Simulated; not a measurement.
# NaNiP2HO7: paramagnetic NMR shifts

Wanted: contact shifts and dipolar anisotropies of 31P, 23Na and 1H in paramagnetic NaNiP2HO7 at 340 K.

Program: an electronic-structure code. Level of theory: DFT, r2SCAN, plane-wave PAW, default files (PAW set soft_2), collinear spin, scalar-relativistic. Results are calculated unless marked as measured.

## Step 1: Set-up

The cell holds 24 atoms: 2 Ni, 4 P, 2 Na, 14 O and 2 H. Its edges and angles: a = 6.532 Å, b = 6.544 Å, c = 6.641 Å, α = 84.2°, β = 67.7°, γ = 88.5°.

The cell is a computed entry of the Materials Project; it need not be the form that is stable at ambient conditions. The atoms were relaxed beforehand at this level of theory at fixed cell, with all moments parallel.

## Step 2: Saturated spin state

With all Ni moments parallel, the spin density at each nucleus is that of the fully magnetised paramagnet.

Contents of input.yaml:

```yaml
crystal:
  lattice:
    - [6.531999, 0.0, 0.0]
    - [0.171958, 6.541382, 0.0]
    - [2.524749, 0.608308, 6.112671]
  atoms:
    - { symbol: Ni, position: [0.7125185408, 0.3566652075, 0.8884049998], spin: 2.0 }
    - { symbol: Ni, position: [0.2874814592, 0.6433347925, 0.1115950002], spin: 2.0 }
    - { symbol: P, position: [0.7374221903, 0.8595217817, 0.7842164282] }
    - { symbol: P, position: [0.2625778097, 0.1404782183, 0.2157835718] }
    - { symbol: P, position: [0.1582985598, 0.6211644924, 0.6366431619] }
    - { symbol: P, position: [0.8417014402, 0.3788355076, 0.3633568381] }
    - { symbol: Na, position: [0.3187922786, 0.1651393192, 0.7341971792] }
    - { symbol: Na, position: [0.6812077214, 0.8348606808, 0.2658028208] }
    - { symbol: O, position: [0.3254469307, 0.6225151665, 0.4058633476] }
    - { symbol: O, position: [0.6745530693, 0.3774848335, 0.5941366524] }
    - { symbol: O, position: [0.7594910739, 0.039342253, 0.9008163871] }
    - { symbol: O, position: [0.2405089261, 0.960657747, 0.0991836129] }
    - { symbol: O, position: [0.6172060789, 0.9040869551, 0.6288457016] }
    - { symbol: O, position: [0.3827939211, 0.0959130449, 0.3711542984] }
    - { symbol: O, position: [0.0408040175, 0.4209607668, 0.7455832372] }
    - { symbol: O, position: [0.9591959825, 0.5790392332, 0.2544167628] }
    - { symbol: O, position: [0.2760080714, 0.6944241497, 0.7853760949] }
    - { symbol: O, position: [0.7239919286, 0.3055758503, 0.2146239051] }
    - { symbol: O, position: [0.9836819158, 0.7947600947, 0.6336118801] }
    - { symbol: O, position: [0.0163180842, 0.2052399053, 0.3663881199] }
    - { symbol: O, position: [0.6348961645, 0.6697345754, 0.9493051798] }
    - { symbol: O, position: [0.3651038355, 0.3302654246, 0.0506948202] }
    - { symbol: H, position: [0.4237752083, 0.7799483017, 0.7041647818] }
    - { symbol: H, position: [0.5762247917, 0.2200516983, 0.2958352182] }
magnetization:
  spin_polarized: true
kpoints:
  mp_grid: { grid: [4, 4, 4] }
scf:
  lower_state_search: "off"
  occupations: { method: fermi_dirac, width: 0.02 }
hamiltonian:
  xc: r2scan
output:
  efg:
    contact_densities: true
    quadrupole_moments_barn: { Ni: 0.162, Na: 0.104, O: -0.02558, H: 0.00285783 }
  forces: false
  write_density: true
  write_potential: true
  elf: true
  volumetric_format: npy
```

The run is started by

```console
> dft run input.yaml --threads 4 --pin off --max-ram 16384MiB --backend cpu --events-out ev --progress --plain --runs-dir out
```

Numbers of over 12 decimals in the logs are rounded to 6 here.

The program printed:

```text
[a pick of lines, long numbers rounded; other set-up, energy and force rows are left out]
Functional definition: r2SCAN
Crystal: 24 atoms, lattice volume = 261.184 Å³
Basis set: ecut = 500 eV, 6617 PW (Γ), exchange–correlation on 192×192×200 points (64 copies of the dense FFT grid, shifted against one another)
Symmetry: 2 space group operations
Magnetic group: BNS 2.4 (UNI 4), of the structure as read, at distance tolerance 6.4e-5 Å
k-points: 36 of 64
Functional: x = r2scan, c = r2scan; τ floored in thin density (d = 2e-4 eV/Å³)
SCF iter   1: F=-25534.616971 eV  HF=-25742.809135 eV  |F-HF|=2.08e2  |Δ(HF+E_count)|=         —  Δρ=2.24e-1 (↑8.14e-2 ↓2.24e-1)  dr2=2.28e2  dr2_τ=7.66e-1  dr2_m=1.53e1  M=0.002 μB ∫|m|=0.246 μB  β_m=0.30  ethr=3.10e-3  ⟨swp⟩=7.0  Hψ=34748  notcnv=0  defer=188
preconditioner: auto → Resta (q_TF=auto, 2.514 Å⁻¹)  ε∞=2.9  [insulator: Δε(μ)=0.171 eV  Ē_g=19.619 eV  σ=0.020 eV  W_gap=0.97  n_scr=70 (ndim 8)  ℏωp=27.2 eV  f_vac=0.032  D(μ)=0.16/eV (n_scr^D=0)  ε∞_Penn≈2.9]
SCF iter   2: F=-25697.681261 eV  HF=-25711.076942 eV  |F-HF|=1.34e1  |Δ(HF+E_count)|=    3.17e1  Δρ=6.46e-2 (↑5.34e-2 ↓6.46e-2)  dr2=1.92e1  dr2_τ=6.86e-1  dr2_m=9.20e-1  M=4.000 μB ∫|m|=4.052 μB  β_m=0.30  ethr=3.10e-3  ⟨swp⟩=4.7  Hψ=17536  notcnv=0  defer=1302  κ⁻¹=1.0e0(r=1)
SCF iter   3: F=-25707.556459 eV  HF=-25708.635215 eV  |F-HF|=1.08e0  |Δ(HF+E_count)|=    2.44e0  Δρ=3.75e-2 (↑2.79e-2 ↓3.75e-2)  dr2=5.96e0  dr2_τ=1.18e-1  dr2_m=4.51e-1  M=4.000 μB ∫|m|=4.062 μB  β_m=0.30  ethr=3.10e-3  ⟨swp⟩=3.8  Hψ=15758  notcnv=0  defer=1402  κ⁻¹=8.8e-3(r=2)
SCF iter   4: F=-25709.264616 eV  HF=-25708.933595 eV  |F-HF|=3.31e-1  |Δ(HF+E_count)|=   2.98e-1  Δρ=2.00e-2 (↑1.29e-2 ↓2.00e-2)  dr2=1.07e0  dr2_τ=4.86e-2  dr2_m=2.34e-1  M=4.000 μB ∫|m|=4.069 μB  β_m=1.20  ethr=3.10e-3  ⟨swp⟩=3.0  Hψ=14819  notcnv=0  defer=1514
SCF iter   5: F=-25709.609331 eV  HF=-25709.068593 eV  |F-HF|=5.41e-1  |Δ(HF+E_count)|=   1.35e-1  Δρ=1.04e-2 (↑9.54e-3 ↓1.04e-2)  dr2=5.32e-1  dr2_τ=8.67e-3  dr2_m=1.89e-2  M=4.000 μB ∫|m|=4.175 μB  β_m=1.20  ethr=6.66e-4  ⟨swp⟩=3.0  Hψ=14439  notcnv=0  defer=1514  κ⁻¹=1.0e0(r=1)
SCF iter   6: F=-25709.671030 eV  HF=-25709.413830 eV  |F-HF|=2.57e-1  |Δ(HF+E_count)|=   3.45e-1  Δρ=7.01e-3 (↑7.01e-3 ↓6.91e-3)  dr2=3.08e-1  dr2_τ=4.53e-3  dr2_m=5.90e-4  M=4.000 μB ∫|m|=4.162 μB  β_m=1.20  ethr=3.32e-4  ⟨swp⟩=2.0  Hψ=11155  notcnv=0  defer=1514  κ⁻¹=7.7e-2(r=2)
SCF iter   7: F=-25709.720127 eV  HF=-25709.721493 eV  |F-HF|=1.37e-3  |Δ(HF+E_count)|=   3.08e-1  Δρ=2.51e-3 (↑2.08e-3 ↓2.51e-3)  dr2=5.15e-2  dr2_τ=4.49e-4  dr2_m=7.07e-4  M=4.000 μB ∫|m|=4.140 μB  β_m=1.20  ethr=1.92e-4  ⟨swp⟩=4.0  Hψ=13041  notcnv=0  defer=1514  κ⁻¹=2.5e-2(r=3)
SCF iter   8: F=-25709.725348 eV  HF=-25709.722795 eV  |F-HF|=2.55e-3  |Δ(HF+E_count)|=   1.30e-3  Δρ=1.02e-3 (↑8.98e-4 ↓1.02e-3)  dr2=7.67e-3  dr2_τ=1.26e-4  dr2_m=8.45e-5  M=4.000 μB ∫|m|=4.134 μB  β_m=1.20  ethr=3.22e-5  ⟨swp⟩=3.5  Hψ=14390  notcnv=0  defer=1510  κ⁻¹=6.3e-3(r=4)
SCF iter   9: F=-25709.727500 eV  HF=-25709.723480 eV  |F-HF|=4.02e-3  |Δ(HF+E_count)|=   6.85e-4  Δρ=5.66e-4 (↑5.66e-4 ↓5.64e-4)  dr2=1.73e-3  dr2_τ=4.85e-5  dr2_m=4.86e-6  M=4.000 μB ∫|m|=4.135 μB  β_m=1.20  ethr=4.80e-6  ⟨swp⟩=2.5  Hψ=11521  notcnv=0  defer=1510  κ⁻¹=5.0e-4(r=5)
SCF iter  10: F=-25709.728062 eV  HF=-25709.727587 eV  |F-HF|=4.75e-4  |Δ(HF+E_count)|=   4.11e-3  Δρ=3.25e-4 (↑2.43e-4 ↓3.25e-4)  dr2=5.13e-4  dr2_τ=8.77e-6  dr2_m=1.24e-5  M=4.000 μB ∫|m|=4.137 μB  β_m=1.20  ethr=1.08e-6  ⟨swp⟩=2.6  Hψ=13082  notcnv=0  defer=1510  κ⁻¹=2.0e-4(r=6)
SCF iter  11: F=-25709.728123 eV  HF=-25709.728156 eV  |F-HF|=3.27e-5  |Δ(HF+E_count)|=   5.69e-4  Δρ=1.68e-4 (↑1.38e-4 ↓1.68e-4)  dr2=2.12e-4  dr2_τ=1.88e-6  dr2_m=1.33e-6  M=4.000 μB ∫|m|=4.138 μB  β_m=1.20  ethr=3.21e-7  ⟨swp⟩=2.1  Hψ=12915  notcnv=0  defer=1510  κ⁻¹=3.7e-5(r=7)
SCF iter  12: F=-25709.728161 eV  HF=-25709.728164 eV  |F-HF|=2.99e-6  |Δ(HF+E_count)|=   8.18e-6  Δρ=6.28e-5 (↑4.32e-5 ↓6.28e-5)  dr2=1.79e-5  dr2_τ=3.52e-7  dr2_m=1.78e-6  M=4.000 μB ∫|m|=4.138 μB  β_m=1.20  ethr=1.33e-7  ⟨swp⟩=2.3  Hψ=11972  notcnv=0  defer=1510  κ⁻¹=9.0e-6(r=8)
SCF iter  13: F=-25709.728171 eV  HF=-25709.728166 eV  |F-HF|=5.00e-6  |Δ(HF+E_count)|=   2.32e-6  Δρ=2.40e-5 (↑2.14e-5 ↓2.40e-5)  dr2=2.66e-6  dr2_τ=6.60e-8  dr2_m=1.29e-7  M=4.000 μB ∫|m|=4.138 μB  β_m=1.20  ethr=1.12e-8  ⟨swp⟩=2.1  Hψ=11390  notcnv=0  defer=1510  κ⁻¹=1.4e-5(r=8)
SCF iter  14: F=-25709.728173 eV  HF=-25709.728170 eV  |F-HF|=2.61e-6  |Δ(HF+E_count)|=   3.47e-6  Δρ=1.84e-5 (↑1.47e-5 ↓1.84e-5)  dr2=1.32e-6  dr2_τ=1.79e-8  dr2_m=2.23e-8  M=4.000 μB ∫|m|=4.138 μB  β_m=1.20  ethr=1.66e-9  ⟨swp⟩=2.6  Hψ=12102  notcnv=0  defer=1510  κ⁻¹=3.4e-6(r=8)
SCF iter  15: F=-25709.728173 eV  HF=-25709.728172 eV  |F-HF|=5.80e-7  |Δ(HF+E_count)|=   2.42e-6  Δρ=7.97e-6 (↑7.43e-6 ↓7.97e-6)  dr2=2.45e-7  dr2_τ=4.18e-9  dr2_m=2.26e-9  M=4.000 μB ∫|m|=4.138 μB  β_m=1.20  ethr=8.27e-10  ⟨swp⟩=2.1  Hψ=11916  notcnv=0  defer=1510  κ⁻¹=3.0e-6(r=8)
SCF iter  16: F=-25709.728173 eV  HF=-25709.728173 eV  |F-HF|=9.71e-8  |Δ(HF+E_count)|=   5.83e-7  Δρ=3.70e-6 (↑3.08e-6 ↓3.70e-6)  dr2=3.90e-8  dr2_τ=8.61e-10  dr2_m=9.80e-10  M=4.000 μB ∫|m|=4.138 μB  ethr=6.25e-11  ⟨swp⟩=16.7  Hψ=44781  notcnv=0
[...]
atom   6  P  V_zz =    -5.474087   η = 0.8266   by run symmetry: allowed
            electrostatic potential = -1487.818437 V   contact ρ = 15982.125964 e/Å³   contact ρ_s (e/Å³): all electrons +0.196312, valence +0.186537
  atom   7  Na V_zz =    +0.897358   η = 0.0809   by run symmetry: allowed   C_q = +2.2566 MHz
            electrostatic potential = -979.569289 V   contact ρ = 5892.276216 e/Å³   contact ρ_s (e/Å³): all electrons -0.001570, valence -0.001496
  atom   8  Na V_zz =    +0.897358   η = 0.0809   by run symmetry: allowed   C_q = +2.2566 MHz
            electrostatic potential = -979.569289 V   contact ρ = 5892.276216 e/Å³   contact ρ_s (e/Å³): all electrons -0.001570, valence -0.001496
  atom   9  O  V_zz =    +9.433962   η = 0.3097   by run symmetry: allowed   C_q = -5.8351 MHz
            electrostatic potential = -620.675031 V   contact ρ = 2151.250091 e/Å³   contact ρ_s (e/Å³): all electrons +0.624398, valence +0.682124
  atom  10  O  V_zz =    +9.433962   η = 0.3097   by run symmetry: allowed   C_q = -5.8351 MHz
            electrostatic potential = -620.675031 V   contact ρ = 2151.250091 e/Å³   contact ρ_s (e/Å³): all electrons +0.624398, valence +0.682124
  atom  11  O  V_zz =    +9.372726   η = 0.2183   by run symmetry: allowed   C_q = -5.7972 MHz
            electrostatic potential = -620.821003 V   contact ρ = 2151.216165 e/Å³   contact ρ_s (e/Å³): all electrons +0.589307, valence +0.635247
  atom  12  O  V_zz =    +9.372726   η = 0.2183   by run symmetry: allowed   C_q = -5.7972 MHz
            electrostatic potential = -620.821003 V   contact ρ = 2151.216165 e/Å³   contact ρ_s (e/Å³): all electrons +0.589307, valence +0.635247
  atom  13  O  V_zz =    +8.540796   η = 0.3370   by run symmetry: allowed   C_q = -5.2827 MHz
            electrostatic potential = -620.814184 V   contact ρ = 2151.344270 e/Å³   contact ρ_s (e/Å³): all electrons -0.005766, valence -0.005891
  atom  14  O  V_zz =    +8.540796   η = 0.3370   by run symmetry: allowed   C_q = -5.2827 MHz
            electrostatic potential = -620.814184 V   contact ρ = 2151.344270 e/Å³   contact ρ_s (e/Å³): all electrons -0.005766, valence -0.005891
  atom  15  O  V_zz =    +9.070206   η = 0.4692   by run symmetry: allowed   C_q = -5.6101 MHz
            electrostatic potential = -620.604197 V   contact ρ = 2151.159038 e/Å³   contact ρ_s (e/Å³): all electrons +0.578023, valence +0.615757
  atom  16  O  V_zz =    +9.070206   η = 0.4692   by run symmetry: allowed   C_q = -5.6101 MHz
            electrostatic potential = -620.604197 V   contact ρ = 2151.159038 e/Å³   contact ρ_s (e/Å³): all electrons +0.578023, valence +0.615757
  atom  17  O  V_zz =   -10.665361   η = 0.9597   by run symmetry: allowed   C_q = +6.5968 MHz
            electrostatic potential = -619.542290 V   contact ρ = 2149.944954 e/Å³   contact ρ_s (e/Å³): all electrons +0.536445, valence +0.572628
  atom  18  O  V_zz =   -10.665361   η = 0.9597   by run symmetry: allowed   C_q = +6.5968 MHz
            electrostatic potential = -619.542290 V   contact ρ = 2149.944954 e/Å³   contact ρ_s (e/Å³): all electrons +0.536445, valence +0.572628
  atom  19  O  V_zz =   +14.042760   η = 0.3118   by run symmetry: allowed   C_q = -8.6858 MHz
            electrostatic potential = -619.283574 V   contact ρ = 2149.543223 e/Å³   contact ρ_s (e/Å³): all electrons +0.007604, valence +0.015406
  atom  20  O  V_zz =   +14.042760   η = 0.3118   by run symmetry: allowed   C_q = -8.6858 MHz
            electrostatic potential = -619.283574 V   contact ρ = 2149.543223 e/Å³   contact ρ_s (e/Å³): all electrons +0.007604, valence +0.015406
  atom  21  O  V_zz =    +8.473787   η = 0.6741   by run symmetry: allowed   C_q = -5.2412 MHz
            electrostatic potential = -620.277660 V   contact ρ = 2151.141457 e/Å³   contact ρ_s (e/Å³): all electrons +0.931832, valence +1.038009
  atom  22  O  V_zz =    +8.473787   η = 0.6741   by run symmetry: allowed   C_q = -5.2412 MHz
            electrostatic potential = -620.277660 V   contact ρ = 2151.141457 e/Å³   contact ρ_s (e/Å³): all electrons +0.931832, valence +1.038009
  atom  23  H  V_zz =    +1.453095   η = 0.2594   by run symmetry: allowed   C_q = +0.1004 MHz
            electrostatic potential = -37.252124 V   contact ρ = 2.375134 e/Å³   contact ρ_s (e/Å³): all electrons -0.003007, valence -0.003053
  atom  24  H  V_zz =    +1.453095   η = 0.2594   by run symmetry: allowed   C_q = +0.1004 MHz
            electrostatic potential = -37.252124 V   contact ρ = 2.375134 e/Å³   contact ρ_s (e/Å³): all electrons -0.003007, valence -0.003053
--- Band table (eV; the first three rows and the last of 72) ---
  k-point 0 ↑: bands = ["-102.9012", "-102.9011", "-61.8091", "-61.8091", "-61.7894", "-61.7892", "-61.7687", "-61.7672", "-46.8140", "-46.8138", "-18.3287", "-18.1332", "-17.2805", "-17.2662", "-17.2638", "-17.2494", "-17.2448", "-17.2433", "-16.8019", "-16.7982", "-16.1051", "-16.0112", "-15.2632", "-15.1683", "-14.7666", "-14.7178", "-14.6514", "-14.5867", "-14.4867", "-14.4471", "-5.9771", "-5.9630", "-4.7449", " [...]
  k-point 1 ↑: bands = ["-102.9012", "-102.9011", "-61.8091", "-61.8091", "-61.7894", "-61.7892", "-61.7687", "-61.7672", "-46.8140", "-46.8138", "-18.3067", "-18.1566", "-17.2903", "-17.2830", "-17.2636", "-17.2530", "-17.2367", "-17.2297", "-16.8001", "-16.7876", "-16.1017", "-16.0098", "-15.2519", "-15.1681", "-14.7879", "-14.6952", "-14.6543", "-14.5970", "-14.4884", "-14.4610", "-6.0075", "-5.9560", "-4.6779", " [...]
  k-point 2 ↑: bands = ["-102.9012", "-102.9011", "-61.8091", "-61.8091", "-61.7894", "-61.7892", "-61.7687", "-61.7672", "-46.8140", "-46.8138", "-18.2735", "-18.1911", "-17.3005", "-17.2922", "-17.2626", "-17.2538", "-17.2326", "-17.2224", "-16.7969", "-16.7785", "-16.0995", "-16.0082", "-15.2346", "-15.1733", "-14.7872", "-14.7030", "-14.6541", "-14.6047", "-14.4838", "-14.4786", "-6.0287", "-5.9572", "-4.5943", " [...]
  k-point 35 ↓: bands = ["-99.6404", "-99.6403", "-58.7060", "-58.7058", "-58.6811", "-58.6809", "-58.6641", "-58.6620", "-46.8140", "-46.8138", "-18.1012", "-18.0720", "-17.4019", "-17.3901", "-17.2619", "-17.2497", "-17.2248", "-17.2247", "-17.0107", "-16.9724", "-15.5981", "-15.5725", "-15.3301", "-15.2229", "-14.7519", "-14.6914", "-14.5604", "-14.4953", "-14.4126", "-14.3926", "-6.3374", "-6.2598", "-3.9952", "- [...]
[key lines of the parts left out:]
SCF converged after 16 iterations
Magnetization: 4.0000 μB (82.0000 up, 78.0000 down)
Free energy (F): -25709.728173 eV
Fermi energy:    6.334236 eV
```

The job ended after 2.3 min (4 threads of Arm Neoverse V1, shared host; peak memory 2.7 GiB; 9 min of CPU time).

The cell holds 4.00 μB on 2 Ni, so S = 1.00. The contact field is B = (2μ₀/3) μB ρ_s, 7.769 T for 1 e/Å³, and A_iso = γB/(2πS) sums over all ions. The valence part leaves out the polarisation of the shells that the files keep in the core (H has none; for Li and Na most or all inner electrons count as valence):

| site | atom | atoms in cell | links to Ni | field (T) | valence part (T) | A_iso (MHz) |
| --- | --- | --- | --- | --- | --- | --- |
| P(1) | 3 | 2 | 3 Ni through links of 120 to 125° (2) and 139° (1) | 0.753 | 0.708 | 13.0 |
| P(2) | 5 | 2 | 3 Ni through links of 130 to 131° (2) and 143° (1) | 1.53 | 1.45 | 26.3 |
| Na | 7 | 2 | 4 Ni through links of 93 to 97° (3) and 119 to 123° (3) | -0.0122 | -0.0116 | -0.137 |
| H | 23 | 2 | 1 Ni through links of 99° (1) | -0.0234 | -0.0237 | -0.995 |
| O(1) | 9 | 2 | bonded to 1 Ni at 2.05 Å | 4.85 | 5.30 | -28.0 |
| O(2) | 11 | 2 | bonded to 1 Ni at 2.09 Å | 4.58 | 4.94 | -26.4 |
| O(3) | 13 | 2 | no Ni within 3.2 Å | -0.0448 | -0.0458 | 0.259 |
| O(4) | 15 | 2 | bonded to 1 Ni at 2.02 Å | 4.49 | 4.78 | -25.9 |
| O(5) | 17 | 2 | bonded to 1 Ni at 2.19 Å | 4.17 | 4.45 | -24.1 |
| O(6) | 19 | 2 | no Ni within 3.2 Å | 0.0591 | 0.120 | -0.341 |
| O(7) | 21 | 2 | bonded to 2 Ni at 2.11 to 2.14 Å | 7.24 | 8.06 | -41.8 |

Spin density in the bc plane at fractional x = 0.287, with atoms of Ni and P and Na and O within 0.2 Å of it.

Ten even steps from '_' (0.0 e/Å³) to '@' (4.4 e/Å³), each cell a mean:
```
____________________________________
____________________________________
____________________________________
____________________________________
____________________________________
____________________________________
____________________________________
____________________________________
____________________________________
____________________________________
____________________________________
____________________________________
____________________________________
____________________________________
______________________--..__________
____________________::@@##..________
____________________..++==__________
______________________....__________
```
Columns run along b (6.5 Å), rows up along c (6.6 Å). Atoms in or near the plane, at fractional coordinates: Ni at (0.64, 0.11), P at (0.14, 0.22), Na at (0.17, 0.73), O at (0.69, 0.79).

(Continued in part 2 of 2.)

[Logs are printed without paths, hosts, clocks, repeated set-up lines and the standing remarks that a program may print on its own settings, such as how far it seeks lower states.]

[Hosts, paths, dates, database ids (printed as entryN), source tags and the programs' standing remarks are cut or masked in the printed files.]
